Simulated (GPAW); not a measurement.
## A short convergence ladder for Tl (P-3m1, 2 atoms in the cell)

```
CELL_PARAMETERS angstrom
      1.72481    -2.98746     0.00000
      1.72481     2.98746     0.00000
      0.00000     0.00000     5.50344
ATOMIC_POSITIONS crystal
  Tl 0.33333 0.66667 0.25909
  Tl 0.66667 0.33333 0.75000
```

Base method: PBE, GPAW PAW datasets PBE (gpaw-data 1.0.1) (plane waves; GPAW).

Base settings: mode = pw; ecut = 600 eV; xc = PBE; kpts = 4 4 2; mesh shift (steps) = 0 0 0; occupations.name = methfessel-paxton; occupations.width = 0.1 eV; occupations.order = 0; nbands = -6; convergence.forces = 0.001 eV/Å.

Core times come from one kind of shared machine, to one figure; runs under 30 s give none.

**The relaxed cell against the cutoff**

On Tl (P6_3/mmc, 2 atoms in the cell): atoms on their sites.

In this ladder: convergence.density = 1e-05 e/electron; optimizer = LBFGS; fmax = 0.02 eV/Å.

The mesh stays at the base's, so the ladder's end is converged at best in this setting alone.

Only quantities that move along the ladder and can be compared are tabulated.

| ecut | relaxed volume (Å³/atom) | relaxation steps | core time / last (rough) |
|---|---|---|---|
| 300 eV | 26.404 | 12 | 0.2 |
| 360 eV | 27.032 | 16 | 0.4 |
| 420 eV | 29.876 | 6 | – |
| 510 eV | 32.217 | 8 | 0.4 |
| 600 eV | 32.638 | 8 | 0.5 |
| 720 eV | 32.628 | 8 | 1 |
| 900 eV | 32.622 | 8 | 1.0 |
| 1200 eV | 32.638 | 8 | 1 |

Coarsest ecut that holds the relaxed volume within 0.065 Å³/atom of the last step, with all finer ones: 600 eV; the step before is off by 0.42 Å³/atom.

At the lowest cutoff the cell relaxes to a volume 19 % smaller than at the highest.

On the base run: the starting cell has typed, rounded lattice constants, without a prior relaxation at this level. Its lattice was rescaled by up to half a per cent. One atom was moved a little off its site on purpose. Without a gap this mesh is coarse (it stands for a supercell whose shortest vector is 11 Å).
